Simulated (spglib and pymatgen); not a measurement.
Space group C222₁ (No. 20); a = 10.607 Å, b = 15.136 Å, c = 7.991 Å, α = 90.00°, β = 90.00°, γ = 90.00°

| atom | site | symmetry | x | y | z |
|---|---|---|---|---|---|
| Ba | 4a | 2.. | 0.2388 | 0.0000 | 0.0000 |
| Ba | 8c | 1 | 0.3655 | 0.3703 | 0.0564 |
| Ba | 4b | .2. | 0.0000 | 0.3630 | 0.2500 |
| Ba | 4b | .2. | 0.0000 | 0.6411 | 0.2500 |
| B | 8c | 1 | 0.1945 | 0.7904 | 0.0314 |
| B | 4a | 2.. | 0.6275 | 0.0000 | 0.0000 |
| Cl | 4b | .2. | 0.0000 | 0.0471 | 0.2500 |
| O | 4a | 2.. | 0.4947 | 0.0000 | 0.0000 |
| O | 8c | 1 | 0.3207 | 0.1887 | 0.0079 |
| O | 8c | 1 | 0.1436 | 0.2913 | 0.0143 |
| O | 8c | 1 | 0.3089 | 0.0015 | 0.3474 |
| O | 8c | 1 | 0.1208 | 0.8505 | 0.1192 |

Task: List the strongest reflections for Cu Kα radiation (λ = 1.54184 Å).

Result: Simulated powder pattern, Cu Kα, λ = 1.54184 Å (kinematic, ideal powder, no thermal factors, no anomalous dispersion; the 30 strongest lines at most, above 1 %, up to 2θ = 90°):

```tsv
2θ (°)	I/Imax (%)	hkl
16.13	16	(021)
20.09	25	(201)
22.46	66	(131)
23.51	31	(040)
24.52	59	(112)
25.88	44	(310)
27.96	100	(202)
28.22	47	(311)
28.99	51	(240)
29.74	93	(132)
30.88	53	(330)
31.12	55	(241)
32.74	40	(151)
35.59	20	(060)
35.74	18	(023)
38.25	19	(152)
38.39	18	(332)
39.18	38	(133)+(350)
40.84	25	(402)
42.93	19	(313)
44.59	20	(511)
45.40	15	(004)
45.85	20	(262)
46.43	16	(530)
47.66	62	(442)
48.09	17	(080)
48.64	32	(172)
49.40	24	(370)
49.84	16	(134)
54.77	15	(244)
```

Coordinates from mp-1201345 of the Materials Project (computed, not measured). By spglib and pymatgen, symprec 0.01 Å.
